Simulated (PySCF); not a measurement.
Gas-phase reaction: SiH + 4 SiH2Cl2 → 2 SiCl4 + 3 SiH3

Computed with PySCF and rigid-rotor harmonic-oscillator thermochemistry at 1 bar. The comparison is the NASA 1993 polynomial table, which mixes measured and estimated data. After a fit of one offset per element over all species, the range-separated, M06-2X, PBE0/def2-QZVP and CCSD(T)/def2-TZVPP enthalpies, where run, lie to one side of the table for SiH3 (-20 kJ/mol): a fault of the table's entry, another state or a shared error of the levels is possible; this was not checked at source. † marks an energy on the PBE0/def2-TZVP geometry and frequencies. Open shells (unrestricted): SiH (multiplicity 2), SiH3 (multiplicity 2); the rest are closed-shell singlets. Spin-orbit splitting is ignored; it lowers the true energy and changes the entropy of SiH. For this reaction the table lies outside the span of B3LYP, CCSD(T), M06-2X, MP2, PBE0, r2SCAN, ωB97M-V, ωB97X-V in their largest bases here; which side is off was not settled. The table's entry may be an old estimate for SiH, SiH2Cl2, SiCl4, SiH3 (not checked at source).

BLYP/def2-TZVP† gives ΔH°(298 K) = 159.0 kJ.

What does LDA/def2-TZVP† give, and where does the table lie?

LDA/def2-TZVP†: 118.9 kJ. Table: 207.9 kJ.
